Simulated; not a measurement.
**S on Cu(111): change of the work function**

Aim: the work function of Cu(111) at several coverages of S (fcc site), and the dipole that each adsorbate carries.

Method: plane-wave DFT, PBE, built-in PAW (set soft_1); PAW set soft_1.

### 1. The starting structure

The cell holds 4 atoms: 4 Cu. Its edges and angles: a = 2.553 Å, b = 2.553 Å, c = 24.253 Å, α = 90.0°, β = 90.0°, γ = 60.0°. Vacuum lies along c.

### 2. The clean slab

The bare slab comes first, as the zero from which every change is counted. The two lowest layers are held at bulk places and the upper ones relax. The dipole correction removes the false field that a one-sided slab makes across the periodic vacuum, so each face gets a flat vacuum level of its own.

input.yaml reads:

```yaml
crystal:
  lattice:
    - [2.5526554801, 0.0, 0.0]
    - [1.27632774, 2.2106644929, 0.0]
    - [0.0, 0.0, 24.2527034153]
  atoms:
    - { symbol: Cu, position: [0.0, 0.0, 0.3710926508] }
    - { symbol: Cu, position: [0.3333333333, 0.3333333333, 0.4570308836] }
    - { symbol: Cu, position: [0.6666666667, 0.6666666667, 0.5429691164] }
    - { symbol: Cu, position: [0.0, 0.0, 0.6289073492] }
kpoints:
  mp_grid: { grid: [12, 12, 1] }
hamiltonian:
  xc: pbe
  pseudopotentials: { kind: paw, paw: { folder: soft_1 } }
scf:
  occupations: { method: fermi_dirac, width: 0.1 }
  convergence: { dr2_threshold: 1.0e-08 }
efield:
  axis: 3
  dipole_correction: true
  ramp_position: 0.97
  ramp_width: 0.06
relax:
  f_tol: 0.02
  max_steps: 60
  constraints: [{ sites: [0, 1] }]
output:
  write_potential: true
  write_density: true
  volumetric_format: npy
```

Started as:

```sh
$ dft run input.yaml --threads 4 --pin off --max-ram 16384MiB --backend cpu --events-out ev --progress --plain --runs-dir out
```

Numbers of over 12 decimals in the logs are rounded to 6 here.

The log of the run:

```text
Engine: dft, aarch64-unknown-linux-gnu
Pseudopotentials: kind: paw
Pseudopotential: Cu, paw, valence charge 19, recommended cutoff 420 eV (normal), soft_1/Cu.paw
Functional definition: PBE
  parameter kappa = 0.804
  parameter beta = 0.066725
  exchange = pbe_x(kappa = kappa, mu = beta*pi^2/3)
  correlation = pbe_c(beta = beta)
Crystal: 4 atoms, lattice volume = 136.860 Å³
Basis set: ecut = 420 eV, 2739 PW (Γ), exchange–correlation on 36×36×360 points (8 copies of the dense FFT grid, shifted against one another)
Bands: 46, of which v1, the nominal top of the filled ones, is band 38 counted from 1 (37 counted from 0)
Symmetry: 6 space group operations
k-points: 19 of 144 (time reversal used)
Non-local potential: Cu, projectors of the file, l = 0: 3, l = 1: 2, l = 2: 3, l = 3: 1
PAW form: soft (Blöchl's): semilocal exchange-correlation on the pseudo side does not see the compensation charge
PAW one-centre angular grid: Cu, 590 points (default); XC on 64 Gauss nodes
Initial density: superposition of atomic densities (neutral atoms: chi_scale 0, normalization atom)
Initial wavefunctions: pseudopotential atomic-orbital guess
Functional: x = pbe(κ = 0.804, μ = 0.219515), c = pbe(β = 0.066725)
SCF iter   1: F=—  HF=-26503.122135 eV  |F-HF|=—  |Δ(HF+E_count)|=         —  Δρ=1.49e-1  dr2=1.85e1  ethr=3.10e-3  p=0.000 e·Å  D=7.52e-14 V/Å  ΔV_dip=-0.00 eV  dr2_dipole=1.31e-7  V_vac-E_F(+/−)=4.32/4.32 eV  ⟨swp⟩=8.7  Hψ=3911  notcnv=0  defer=8
efield: sawtooth ramp at fractional position 0.9700 (set: `efield.ramp_position`, or a place that a band, a saddle search or an elastic batch's reference lends), width 0.0600; the density the first Hamiltonian is built on has a dipole p = 0.000 e·Å; the dipole correction subtracts the counter field D = 7.52e-14 V/Å, which shifts the + side's vacuum level by -0.00 eV against the − side's; the planar-averaged density in the ramp window peaks in size at 6.2e-5 e/Å³
preconditioner: auto → LDOS  [metal: Δε(μ)=0.092 eV  Ē_g=7.653 eV  σ=0.100 eV  W_gap=0.23  n_scr=18 (ndim 8)  ℏωp=21.1 eV  f_vac=0.613  D(μ)=1.73/eV (n_scr^D=10)  β→1.0]
SCF iter   2: F=—  HF=-26521.524225 eV  |F-HF|=—  |Δ(HF+E_count)|=    1.84e1  Δρ=2.96e-1  dr2=6.37e1  ethr=3.10e-3  p=-0.000 e·Å  D=-4.11e-5 V/Å  ΔV_dip=0.00 eV  dr2_dipole=3.53e-7  V_vac-E_F(+/−)=3.33/3.33 eV  ⟨swp⟩=4.0  Hψ=2932  notcnv=0  defer=27  recentre
SCF iter   3: F=—  HF=-26500.114215 eV  |F-HF|=—  |Δ(HF+E_count)|=    2.14e1  Δρ=4.31e-2  dr2=1.65e0  ethr=3.10e-3  p=-0.000 e·Å  D=-7.94e-6 V/Å  ΔV_dip=0.00 eV  dr2_dipole=1.95e-7  V_vac-E_F(+/−)=4.66/4.66 eV  ⟨swp⟩=4.0  Hψ=2434  notcnv=0  defer=29
SCF iter   4: F=—  HF=-26499.855258 eV  |F-HF|=—  |Δ(HF+E_count)|=   2.59e-1  Δρ=1.57e-2  dr2=1.82e-1  ethr=2.17e-3  p=-0.000 e·Å  D=-1.08e-5 V/Å  ΔV_dip=0.00 eV  dr2_dipole=5.14e-8  V_vac-E_F(+/−)=4.67/4.67 eV  ⟨swp⟩=2.1  Hψ=1542  notcnv=0  defer=28
SCF iter   5: F=—  HF=-26499.820979 eV  |F-HF|=—  |Δ(HF+E_count)|=   3.43e-2  Δρ=4.38e-3  dr2=1.22e-2  ethr=2.39e-4  p=-0.000 e·Å  D=-2.31e-6 V/Å  ΔV_dip=0.00 eV  dr2_dipole=1.16e-8  V_vac-E_F(+/−)=4.78/4.78 eV  ⟨swp⟩=2.0  Hψ=1495  notcnv=0  defer=28
SCF iter   6: F=—  HF=-26499.822692 eV  |F-HF|=—  |Δ(HF+E_count)|=   1.71e-3  Δρ=1.12e-3  dr2=6.48e-4  ethr=1.61e-5  p=-0.000 e·Å  D=-9.65e-7 V/Å  ΔV_dip=0.00 eV  dr2_dipole=1.48e-9  V_vac-E_F(+/−)=4.78/4.78 eV  ⟨swp⟩=2.0  Hψ=1326  notcnv=0  defer=28
SCF iter   7: F=—  HF=-26499.824184 eV  |F-HF|=—  |Δ(HF+E_count)|=   1.49e-3  Δρ=1.77e-4  dr2=2.89e-5  ethr=8.53e-7  p=0.000 e·Å  D=1.00e-6 V/Å  ΔV_dip=-0.00 eV  dr2_dipole=2.03e-10  V_vac-E_F(+/−)=4.79/4.79 eV  ⟨swp⟩=2.4  Hψ=1412  notcnv=0  defer=28
SCF iter   8: F=—  HF=-26499.824195 eV  |F-HF|=—  |Δ(HF+E_count)|=   1.10e-5  Δρ=9.45e-5  dr2=1.65e-5  ethr=3.80e-8  p=-0.000 e·Å  D=-3.60e-6 V/Å  ΔV_dip=0.00 eV  dr2_dipole=5.30e-10  V_vac-E_F(+/−)=4.79/4.79 eV  ⟨swp⟩=2.7  Hψ=1769  notcnv=0  defer=28
SCF iter   9: F=—  HF=-26499.824192 eV  |F-HF|=—  |Δ(HF+E_count)|=   3.43e-6  Δρ=4.75e-5  dr2=4.34e-6  ethr=2.17e-8  p=0.000 e·Å  D=3.13e-6 V/Å  ΔV_dip=-0.00 eV  dr2_dipole=1.37e-10  V_vac-E_F(+/−)=4.79/4.79 eV  ⟨swp⟩=1.1  Hψ=847  notcnv=0  defer=28
SCF iter  10: F=—  HF=-26499.824185 eV  |F-HF|=—  |Δ(HF+E_count)|=   7.11e-6  Δρ=1.24e-5  dr2=1.84e-7  ethr=5.71e-9  p=-0.000 e·Å  D=-2.59e-6 V/Å  ΔV_dip=0.00 eV  dr2_dipole=2.81e-10  V_vac-E_F(+/−)=4.79/4.79 eV  ⟨swp⟩=2.2  Hψ=1151  notcnv=0  defer=28
SCF iter  11: F=—  HF=-26499.824185 eV  |F-HF|=—  |Δ(HF+E_count)|=   5.75e-8  Δρ=6.89e-6  dr2=4.14e-8  ethr=2.42e-10  p=0.000 e·Å  D=3.45e-7 V/Å  ΔV_dip=-0.00 eV  dr2_dipole=3.75e-11  V_vac-E_F(+/−)=4.79/4.79 eV  ⟨swp⟩=2.2  Hψ=1320  notcnv=0  defer=28
SCF iter  12: F=-26499.824185 eV  HF=-26499.824185 eV  |F-HF|=2.84e-8  |Δ(HF+E_count)|=   5.71e-8  Δρ=2.08e-6  dr2=5.14e-9  ethr=1.32e-11  p=0.000 e·Å  D=5.09e-7 V/Å  ΔV_dip=-0.00 eV  dr2_dipole=1.68e-12  V_vac-E_F(+/−)=4.79/4.79 eV  ⟨swp⟩=9.6  Hψ=5636  notcnv=0
SCF 1 converged in 12 iterations: F = -26499.824185 eV  dr2 = 5.14e-9
  greatest PAW one-centre occupation: 1.000 electrons in one spin orbital (limit 2), on the Cu atom at site 3 (counted from 0), in its partial waves of l = 0
relax step   1: F+E_penalty+E_count = -26499.82418497 eV  Δ(F+E_penalty+E_count) = +0.000e0 eV  max|allowed force component| = 1.676e-2 eV/Å  Δτ_max = 0.0000 Å  (12 SCF iters, accepted)
NSCF: frozen V_eff on 19 k-points
the band table was solved once a step of the walk had ended and its energy, with any forces and stress, was formed, with the checks that follow a solve (4638 applications of the Hamiltonian). They found nothing against the state; the energy, forces and stress were not computed again (output.eigenvalues in the input reference)
WARN: The output density's exchange-correlation potential varies sharply where the density is thin. Do not read a vacuum level from v_tot or v_xc, or from such a field of the output density. On a cell that repeats whose density bears no net charge and no dipole along the vacuum's axis use v_es (v_loc + v_h of the components); under efield.dipole_correction with no amplitude use v_es + v_field, which holds any externa [...]
SCF converged after 12 iterations
Free energy (F): -26499.824185 eV
Harris-Foulkes:  -26499.824185 eV  (|F-HF|=2.84e-8)
Internal energy: -26499.785784 eV  (E = F + TS)
E sigma→0 (E₀):  -26499.804985 eV
Entropy (-TS):   -0.038401 eV (-9.600 meV/atom)
Fermi energy:    2.557641 eV
Dipole field:    D = 0.000003 V/Å  (p = 0.000002 e·Å, saw-weighted, corrected)
Work function:   Φ+ = 4.7857 eV   Φ− = 4.7858 eV
Levels:          The Fermi level and band energies are counted from a zero that moves with the ramp; work functions are not
--- Per-component energies (eV) ---
  E_band       = -2505.937009
  E_kinetic    = 1045.438387
  E_local      = -183466.085934  (includes V_loc(G=0)·N_el)
  E_nonlocal   = 3565.825320
  E_hartree    = 89838.752335
  E_xc         = -273.619854
  E_vxc        = -353.094544  (∫ρ·V_xc dr)
  E_paw        = -7265.250818  (= ΣΔE_a)
  E_vpaw       = -2975.516179  (= ΣTr[D̂ρ^β])
  E_aug_tail   = 0.003794  (compensation charges beyond the density's cutoff)
  E_efield     = 0.000000  (sawtooth field / dipole correction)
  E_vefield    = 0.000000  (∫n·V_field dr)
  E_ewald      = 70055.150985
  E_smearing   = -0.038401  (= −TS)
  E_closure    = 0.000000  (closes the sum)
  Σ components = -26499.824185   (vs F -26499.824185, Δ=0.00e0)
--- Forces (eV/Å), atoms counted from 1 ---
  atom   1  Cu     0.00000000     0.00000000     0.01674571
  atom   2  Cu     0.00000000     0.00000000     0.00833560
  atom   3  Cu     0.00000000     0.00000000    -0.00833707
  atom   4  Cu    -0.00000000    -0.00000000    -0.01675538
  max |Σ_I F_I| component: 1.11e-5 eV/Å
--- Band table (eV; the first three rows and the last of 19) ---
  k-point 0: bands = [... 34 lower, 0.5589, 0.8457, 0.8457, 0.9850, 0.9850, 1.3346, 2.3064, 6.7860, ... 4 higher]
  k-point 1: bands = [... 34 lower, 0.5642, 0.6294, 0.8160, 0.8431, 0.9881, 1.7667, 2.8566, 6.9647, ... 4 higher]
  k-point 2: bands = [... 34 lower, 0.4999, 0.5672, 0.8354, 0.9956, 1.0679, 2.4965, 3.9830, 7.5000, ... 4 higher]
  k-point 18: bands = [... 34 lower, 0.9015, 0.9078, 5.9815, 6.2293, 6.2293, 7.0066, 7.0066, 7.7558, ... 4 higher]
--- Relaxed structure (1 steps of the walk, 1 accepted, 0 SCFs on fresh bases) ---
  F+E_penalty+E_count = -26499.82418497 eV   max|allowed force component| = 1.676e-2 eV/Å
  atoms:
    - { symbol: Cu, position: [0.0, 0.0, 0.3710926508] }
    - { symbol: Cu, position: [0.333333, 0.333333, 0.4570308836] }
    - { symbol: Cu, position: [0.666667, 0.666667, 0.5429691164] }
    - { symbol: Cu, position: [0.0, 0.0, 0.6289073492] }
```

Elapsed: 5.3 s, on 4 threads of Arm Neoverse V1, shared host; peak memory 0.47 GiB; 20 s of CPU time.

Hardly anything moved in the relaxation; the energy changed by under 0.2 meV an atom.

This step gave:

- energy at zero smearing: -26499.8050 eV
- work function, upper face: 4.786 eV
- dipole along the normal: 1.98e-6 e·Å

Running mean over 2.084 Å of the planar mean; the ramp of the sawtooth is left out. Table of electron's electrostatic potential energy less the Fermi level by z:

```
z (Å)  electron's electrostatic potential energy less the Fermi level (eV)
  3.0                                                                 4.79
  3.5                                                                 4.79
  4.0                                                                 4.79
  4.5                                                                 4.78
  5.0                                                                 4.78
  5.5                                                                 4.77
  6.0                                                                 4.73
  6.5                                                                 4.60
  7.0                                                                 4.11
  7.5                                                                 1.93
  8.0                                                                -3.26
  8.5                                                                -8.01
  9.0                                                                -9.47
  9.5                                                                -9.67
 10.0                                                                -9.71
 10.5                                                                -9.74
 11.0                                                                -9.76
 11.5                                                                -9.75
 12.0                                                                -9.74
 12.5                                                                -9.74
 13.0                                                                -9.75
 13.5                                                                -9.75
 14.0                                                                -9.72
 14.5                                                                -9.69
 15.0                                                                -9.62
 15.5                                                                -9.09
 16.0                                                                -6.02
 16.5                                                               -0.440
 17.0                                                                 3.40
 17.5                                                                 4.43
 18.0                                                                 4.68
 18.5                                                                 4.76
 19.0                                                                 4.78
 19.5                                                                 4.78
 20.0                                                                 4.79
 20.5                                                                 4.79
 21.0                                                                 4.79
```

The work function of the upper face is 4.79 eV.

(Part 1 of 4 ends here.)

[Logs are printed without paths, hosts, clocks, repeated set-up lines and the standing remarks that a program may print on its own settings, such as how far it seeks lower states.]

[Hosts, paths, dates, database ids (printed as entryN), source tags and the programs' standing remarks are cut or masked in the printed files.]

[Maps of the electrostatic potential energy from the program leave out the sawtooth potential of an applied field or a dipole correction, so their vacuum need not be flat; planar profiles and work functions include it.]
